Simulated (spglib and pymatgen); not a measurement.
## EuMg₂ in Fd-3m

```cif
data_Eu8Mg16
_chemical_formula_sum 'Eu8 Mg16'
_space_group_name_H-M_alt 'Fd-3m :1'
_space_group_IT_number 227
_space_group_name_Hall 'F 4d 2 3 -1d'
_cell_length_a 8.88701
_cell_length_b 8.88701
_cell_length_c 8.88701
_cell_angle_alpha 90.000
_cell_angle_beta 90.000
_cell_angle_gamma 90.000
loop_
_atom_site_label
_atom_site_type_symbol
_atom_site_symmetry_multiplicity
_atom_site_Wyckoff_symbol
_atom_site_fract_x
_atom_site_fract_y
_atom_site_fract_z
_atom_site_occupancy
Eu1 Eu 8 a 0.00000 0.00000 0.00000 1
Mg1 Mg 16 d 0.62500 0.62500 0.62500 1
```

**Question.** What layers does a cut along (211) meet, and what is the surface unit cell?

**Answer.** Surface mesh 6.284 Å × 15.393 Å, angle 90.0°, area 96.73 Å². The stacking repeats (up to a lateral shift) every 1.814 Å. Layers (atoms within 0.1 Å grouped), per mesh:

```json
[
 {"layer": "1", "height (Å)": "0.00", "atoms": "Mg2 Eu2", "gap to next (Å)": "0.91"},
 {"layer": "2", "height (Å)": "0.91", "atoms": "Mg2", "gap to next (Å)": "0.91"}
]
```

The structure is the DFT-relaxed one (GGA, GGA+U or r2SCAN) of Materials Project entry mp-1184321. Analysis: spglib and pymatgen, 0.01 Å.
